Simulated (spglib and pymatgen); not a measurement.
A powder of Tb3BWO9 is hexagonal.

Simulated powder pattern, Mo Kα, λ = 0.71073 Å (kinematic, ideal powder, no thermal factors, no anomalous dispersion; the 18 strongest lines at most, above 1 %, up to 2θ = 45°):

| 2θ (°) | I/Imax (%) |
|---|---|
| 10.95 | 18 |
| 12.11 | 96 |
| 13.30 | 100 |
| 14.51 | 21 |
| 15.06 | 26 |
| 16.36 | 26 |
| 16.46 | 28 |
| 19.82 | 23 |
| 20.97 | 29 |
| 21.22 | 19 |
| 22.38 | 35 |
| 24.62 | 16 |
| 24.98 | 17 |
| 25.20 | 42 |
| 25.24 | 20 |
| 28.65 | 23 |
| 33.26 | 14 |
| 38.00 | 12 |

Q: Index the lines and give the lattice centring and cell parameters.

A: Centring P, a = b = 8.5978 Å, c = 5.4245 Å, α = β = 90.00°, γ = 120.00°. Lines: 10.95° (2 0 -2 0), 12.11° (1 1 -2 1), 13.30° (2 0 -2 1), 14.51° (1 2 -3 0)+(2 1 -3 0), 15.06° (0002), 16.36° (2 1 -3 1)+(1 2 -3 1), 16.46° (3 0 -3 0), 19.82° (1 3 -4 0)+(3 1 -4 0), 20.97° (1 2 -3 2)+(2 1 -3 2), 21.22° (1 3 -4 1)+(3 1 -4 1), 22.38° (3 0 -3 2), 24.62° (1 1 -2 3), 24.98° (1 3 -4 2)+(3 1 -4 2), 25.20° (3 2 -5 1)+(2 3 -5 1), 25.24° (2 0 -2 3), 28.65° (5 0 -5 1), 33.26° (3 2 -5 3)+(2 3 -5 3), 38.00° (5 2 -7 2)+(2 5 -7 2). The structure behind the pattern has space group P6₃ (No. 173); the lines alone need not fix it.

Structure: Materials Project mp-557110, relaxed with DFT. Analysis: spglib and pymatgen, 0.01 Å.
